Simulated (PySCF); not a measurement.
Gas-phase reaction: 2 BH + B₂H₆ + 2 Cl₂ = 4 BH₂Cl

Energies from PySCF (xtb for GFN2), thermal terms from the rigid-rotor harmonic-oscillator model, ideal gas at 1 bar. † marks an energy on the PBE0/def2-TZVP geometry and frequencies; other levels use their own. MP2 and CCSD(T) freeze the core. 6-31G* has spherical d functions here. All species are closed-shell singlets. B3LYP is the form with VWN-RPA correlation. BH₂Cl: computed as isolated molecules; such fragments, hydroxides, amides, oligomers or adducts are transient or little studied in the gas. MP2 isn't extrapolated to the basis-set limit. CCSD(T) isn't extrapolated to the basis-set limit.

```csv
level,"ΔH°(298 K), kJ"
B3LYP/6-31G*,-1335
CCSD(T)/def2-TZVPP†,[?]
GFN2-xTB,-1342
MP2/def2-TZVPP†,[?]
PBE/def2-SVP,[?]
LDA/def2-TZVP†,-1306
```

Problem. Complete the blanks.

Solution. 
- CCSD(T)/def2-TZVPP†, ΔH°(298 K), kJ: -1241
- MP2/def2-TZVPP†, ΔH°(298 K), kJ: -1324
- PBE/def2-SVP, ΔH°(298 K), kJ: -1330
